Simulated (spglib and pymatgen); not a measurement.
**NaZnSO4F structure problem**

This cell was written in a non-standard basis with a shifted origin.

```cif
data_F2Na2O8S2Zn2
_chemical_formula_sum 'F2 Na2 O8 S2 Zn2'
_space_group_name_H-M_alt 'P 1'
_space_group_IT_number 1
_cell_length_a 7.94176
_cell_length_b 5.52384
_cell_length_c 5.52383
_cell_angle_alpha 103.659
_cell_angle_beta 62.079
_cell_angle_gamma 113.050
loop_
_space_group_symop_operation_xyz
  'x, y, z'
loop_
_atom_site_label
_atom_site_type_symbol
_atom_site_fract_x
_atom_site_fract_y
_atom_site_fract_z
_atom_site_occupancy
F1 F 0.49609 0.81509 0.04364 1
F2 F 0.99609 0.64361 0.71512 1
Na1 Na 0.99609 0.39275 0.96598 1
Na2 Na 0.49609 0.06595 0.79278 1
O1 O 0.38831 0.60822 0.55965 1
O2 O 0.84705 0.98711 0.19166 1
O3 O 0.10387 0.85048 0.19911 1
O4 O 0.34705 0.14259 0.53618 1
O5 O 0.14513 0.31611 0.22258 1
O6 O 0.60387 0.40686 0.14273 1
O7 O 0.64513 0.47159 0.56710 1
O8 O 0.88831 0.05184 0.61603 1
S1 S 0.99609 0.04971 0.30902 1
S2 S 0.49609 0.40899 0.44974 1
Zn1 Zn 0.24609 0.72935 0.37938 1
Zn2 Zn 0.74609 0.72935 0.87938 1
```

Problem. Find the space group, the conventional cell and the occupied Wyckoff positions.

Solution. Monoclinic, point group 2/m, Pearson symbol mS32; the primitive cell holds 16 atoms. Sites, in one of the equivalent choices of origin:

Space group C2/c (No. 15); a = 6.8275 Å, b = 8.6854 Å, c = 7.2457 Å, α = γ = 90.00°, β = 113.77°

```tsv
atom	site	symmetry	x	y	z
Na	4e	2	0.0000	0.6634	0.2500
Zn	4a	-1	0.0000	0.0000	0.0000
S	4e	2	0.0000	0.3204	0.2500
O	8f	1	0.1007	0.2218	0.1422
O	8f	1	0.1645	0.4223	0.3990
F	4e	2	0.0000	0.0857	0.7500
```

The structure is the DFT-relaxed one (GGA, GGA+U or r2SCAN) of Materials Project entry mp-1189154. Analysis: spglib and pymatgen, 0.01 Å.
